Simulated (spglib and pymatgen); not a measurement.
```
CELL_PARAMETERS angstrom
      2.51300     1.45088     8.89762
     -2.51300     1.45088     8.89762
      0.00000    -2.90176     8.89762
ATOMIC_POSITIONS crystal
  Na 0.78730 0.78730 0.78730
  Na 0.21270 0.21270 0.21270
  Ni 0.66420 0.66420 0.66420
  Ni 0.33580 0.33580 0.33580
  As 0.06607 0.06607 0.06607
  As 0.93393 0.93393 0.93393
  O  0.12907 0.12907 0.12907
  O  0.87093 0.87093 0.87093
  O  0.38040 0.72100 0.03550
  O  0.61960 0.27900 0.96450
  O  0.72100 0.03550 0.38040
  O  0.27900 0.96450 0.61960
  O  0.03550 0.38040 0.72100
  O  0.96450 0.61960 0.27900
```

Compute the reciprocal basis b1, b2, b3 (a_i·b_j = 2π δ_ij).

rows in 1/Å:
```
 1.2501   0.7218   0.2354
-1.2501   0.7218   0.2354
 0.0000  -1.4435   0.2354
```

Zone volume 1.274 Å⁻³.

Reduce the Γ-centred 10×10×10 Monkhorst–Pack mesh by symmetry and time reversal: how many points are left?

172 of 1000.

Which high-symmetry points and path would a band plot use?

Several could match; the one computed here: the path of Hinuma et al. (seekpath, lattice type hR1): Γ–T, T–H_2, H_0–L, L–Γ, Γ–S_0, S_2–F, F–Γ.

| point | k1 | k2 | k3 |
|---|---|---|---|
| Γ | 0.0000 | 0.0000 | 0.0000 |
| T | 0.5000 | 0.5000 | 0.5000 |
| H_2 | 0.8156 | 0.1844 | 0.5000 |
| H_0 | 0.5000 | -0.1844 | 0.1844 |
| L | 0.5000 | 0.0000 | 0.0000 |
| S_0 | 0.3422 | -0.3422 | 0.0000 |
| S_2 | 0.6578 | 0.0000 | 0.3422 |
| F | 0.5000 | 0.0000 | 0.5000 |

The structure is the DFT-relaxed one (GGA, GGA+U or r2SCAN) of Materials Project entry mp-558835. Analysis: spglib and pymatgen, 0.01 Å.
